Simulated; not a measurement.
Band structure of Be3N2 (P1, 5 atoms in the cell).

```
Be3N2
1.0
    2.81778     0.00000     0.00000
   -1.40889     2.44027     0.00000
    0.00000     0.00000     4.66702
Be N
3 2
Direct
  0.99828   0.98795   0.00348
  0.67065   0.33376   0.65075
  0.33718   0.67101   0.35160
  0.32389   0.66859   0.74468
  0.67001   0.33869   0.24950
```

Method of the run: PBEsol, PAW files made with PBE (plane waves).

Settings: basis.ecutwfc = 420 eV; kpoints.mp_grid.grid = 11 11 6; hamiltonian.xc = pbesol; hamiltonian.pseudopotentials = {kind: paw} (the program's default PAW files); scf.occupations.method = fixed; kpoints.band_path.npoints = 8.

The starting cell comes from a database of computed structures (which also holds hypothetical and non-ambient phases and stackings), without a prior relaxation at this level. Its atoms were displaced at random from the sites of space group no. 164.

Problem. Predict the gap along the standard path and the places of the band edges.

Solution. The gap along the path is 4.13 eV, from a point between K and Γ to L; the smallest direct gap on it is 6.33 eV.

Levels in eV from the top of the valence band on the path, bands 5 to 12:
```tsv
point	5	6	7	8	9	10	11	12
Γ	-1.38	-0.38	-0.32	-0.04	6.29	7.08	8.27	8.36
M	-4.84	-3.96	-2.74	-1.52	5.81	7.38	7.95	8.84
K	-5.04	-4.95	-3.49	-3.35	4.96	9.77	10.00	10.62
A	-1.31	-1.18	-0.62	-0.49	6.56	7.84	7.96	8.84
L	-3.14	-2.72	-2.38	-2.34	4.13	6.90	7.56	8.85
H	-6.16	-5.79	-1.51	-1.44	6.35	6.54	7.45	9.19
```

Keys are those of the program.
